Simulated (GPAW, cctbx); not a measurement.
# By hand: from a DFT structure factor to an extinction distance in Ca3Pb

Ca3Pb, Pm-3m (no. 221), a = 5.0771 Å, b = 5.0771 Å, c = 5.0771 Å, α = 90.00°, β = 90.00°, γ = 90.00°.

| atom | mult. | x | y | z |
| --- | --- | --- | --- | --- |
| Pb1 | 1 | 0 | 0 | 0 |
| Ca1 | 3 | 0 | 1/2 | 1/2 |

The structure was built from the Cu3Au structure type, with a starting volume within about 10 % of a database entry's, and then relaxed; it need not be the stable form.

A DFT run (GPAW, PBE, 450 eV, 5×5×5 k-points, Fermi–Dirac width 0.1 eV) gives the static X-ray structure factor of 011 as 58.531 e for the conventional cell; superposed free atoms give 58.387 e. **Problem.** Find the Fourier component V of the crystal potential and the two-beam extinction distance at 120 kV in both cases.

### 1. Geometry

The cell volume is Ω = 130.87 Å³ and d(011) = 3.5901 Å, so g = 1/d = 0.2785 Å⁻¹.

### 2. The nuclei

Electrons feel nuclei as well as electrons, so the nuclear charges are summed with the same phases.

Phase sums Σ exp(2πi h·x), turned so that the total is real and positive: Pb +1.000, Ca -1.000. Then F_Z = 82 × (+1.000) + 20 × (-1.000) = 62.00 e. The electron term has the same sign for this reflection.

### 3. Mott–Bethe

Poisson's equation, term by term, gives V = (e/4πε₀)(F_Z − F)/(πΩg²), with e/4πε₀ = 14.3996 V Å.

The prefactor is 14.3996 × 3.5901²/(π × 130.87) = 0.45142 V per electron. Free atoms: (62.00 − 58.387) × 0.45142 = 1.631 V. Crystal: (62.00 − 58.531) × 0.45142 = 1.566 V. F changes by +0.25 % and V by -4.0 %: the same 0.14 e is measured against F_Z − F = 3.6 e in place of F = 58.4 e.

### 4. Extinction distance

In the two-beam case ξ = 1/(λU) with U = 2γm₀eV/h², that is ξ = 150.41 V Å²/(γλV).

At 120 kV, λ = 0.03349 Å and γ = 1.2348. Free atoms: ξ = 2230 Å. Crystal: ξ = 2322 Å. The thickness fringes go as sin²(πt/ξ), so the two patterns slip by a quarter of a period when t|1/ξ₁ − 1/ξ₀| = 1/4, at t ≈ 1399 nm, thicker than usual samples. Thermal motion, absorption and many-beam coupling, left out here, change a real pattern.

### 5. Answer

V(011) is 1.57 V against 1.63 V, and ξ is 2322 against 2230 Å. Limits: static atoms, two beams.

What the underlying runs cost (Ca3Pb), on shared hosts:

| program | run | level | atoms | k-mesh | cutoff | hardware | wall time |
| --- | --- | --- | --- | --- | --- | --- | --- |
| GPAW | relaxation | PBE | 4 | 4×4×4 | 570 eV | 4 MPI ranks of Arm Neoverse N1 | 50 s |
| GPAW | SCF and density | PBE | 4 | 5×5×5 | 450 eV | 4 MPI ranks of Arm Neoverse N1 | 14 s |
| cctbx | structure factors | – | – | – | – | 1 thread of Arm Neoverse N1 | 0.46 s |

Each time is that of one step. Some steps read the files of earlier runs, which need not all be listed here.
